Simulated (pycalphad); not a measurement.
# Phase fractions of Al-21.15Zn (at.%)

CALPHAD calculation (pycalphad, COST 507 light-alloy database (1999)), 1 atm. The data set is of 1999 and partly superseded. Amounts are mole fractions of atoms. Kinetics are ignored, which matters at the lower temperatures.

| T (K) | liquid | fcc | hcp (Zn) |
|---|---|---|---|
| 900 | 1.000 | - | - |
| 850 | 0.735 | 0.265 | - |
| 800 | [?] | [?] | - |
| 750 | - | 1.000 | - |
| 600 | - | 1.000 | - |
| 550 | - | 0.916 | 0.084 |
| 500 | - | 0.854 | 0.146 |
| 450 | - | 0.826 | 0.174 |
| 400 | - | 0.809 | 0.191 |
| 350 | - | 0.799 | 0.201 |

Q: Fill in the missing entries.

A: 
- 800, liquid: 0.144
- 800, fcc: 0.856
